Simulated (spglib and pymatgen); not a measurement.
## Ba(P2Au)2: a form to analyse

Given:

```
Ba(P2Au)2
1.0
    0.00000     4.52531    11.20885
    3.23591     0.00000    11.20885
    3.23591     4.52531     0.00000
Ba P Au
2 8 4
Direct
  0.00000   0.00000   0.00000
  0.25000   0.25000   0.25000
  0.65600   0.00302   0.61736
  0.00302   0.65600   0.72362
  0.72362   0.61736   0.00302
  0.61736   0.72362   0.65600
  0.59400   0.24698   0.63264
  0.24698   0.59400   0.52638
  0.52638   0.63264   0.24698
  0.63264   0.52638   0.59400
  0.83656   0.83656   0.16344
  0.16344   0.16344   0.83656
  0.41344   0.41344   0.08656
  0.08656   0.08656   0.41344
```

Find the space group, the conventional cell and the occupied Wyckoff positions.

Orthorhombic, point group mmm, Pearson symbol oF56; the primitive cell holds 14 atoms. Sites, in one of the equivalent choices of origin:

Space group Fddd, origin choice 1 (No. 70); a = 6.4718 Å, b = 9.0506 Å, c = 22.4177 Å, α = β = γ = 90.00°

| atom | site | symmetry | x | y | z |
|---|---|---|---|---|---|
| Ba | 8a | 222 | 0.0000 | 0.0000 | 0.0000 |
| P | 32h | 1 | 0.0602 | 0.1133 | 0.5795 |
| Au | 16g | ..2 | 0.0000 | 0.0000 | 0.1634 |

The structure is the DFT-relaxed one (GGA, GGA+U or r2SCAN) of Materials Project entry mp-1104130. Worked out with spglib and pymatgen to 0.01 Å.
